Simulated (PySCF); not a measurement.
Gas-phase reaction: 3 AlH3 + 2 AlCl2 ⇌ 5 AlH + 4 HCl

Method: PySCF energies plus ideal-gas RRHO corrections (1 bar). † marks an energy on the PBE0/def2-TZVP geometry and frequencies; other levels use their own. MP2 and CCSD(T) freeze the core. 6-31G* has spherical d functions here. Open shells (unrestricted): AlCl2 (multiplicity 2); the rest are closed-shell singlets. B3LYP is the form with VWN-RPA correlation. AlH3: computed as isolated molecules; such fragments, hydroxides, amides, oligomers or adducts are transient or little studied in the gas. MP2 isn't extrapolated to the basis-set limit; its ΔH°(298 K) is 1006.9 kJ in def2-SVP and 1006.8 kJ in def2-TZVPP. CCSD(T) isn't extrapolated to the basis-set limit; its ΔH°(298 K) is 896.5 kJ in def2-SVP and 904.7 kJ in def2-TZVPP. The harmonic model lacks anharmonicity and excited electronic states, which grow with temperature; levels with a mode under 35 cm⁻¹ are left out.

```tsv
level	ΔE electronic, kJ	ΔH°(298 K), kJ	ΔS°(298 K), J/K	ΔG°(2000 K), kJ
B3LYP/6-31G*	972	953	483	-4
B3LYP/def2-TZVP†	942	925	484	-33
BLYP/def2-TZVP†	899	882	484	-76
CCSD(T)/def2-SVP†	914	896	484	-61
HF/6-31G*	1042	1024	487	56
MP2/def2-SVP†	1024	1007	484	49
MP2/def2-TZVPP†	1024	1007	484	49
PBE/def2-SVP	997	979	483	26
PBE0/def2-QZVP†	991	974	484	16
PBE0/def2-SVP†	1020	1003	484	45
r2SCAN/def2-TZVP†	1103	1086	484	128
```
ΔH° is lowest at BLYP/def2-TZVP† and highest at r2SCAN/def2-TZVP†. No reference value is set beside these.
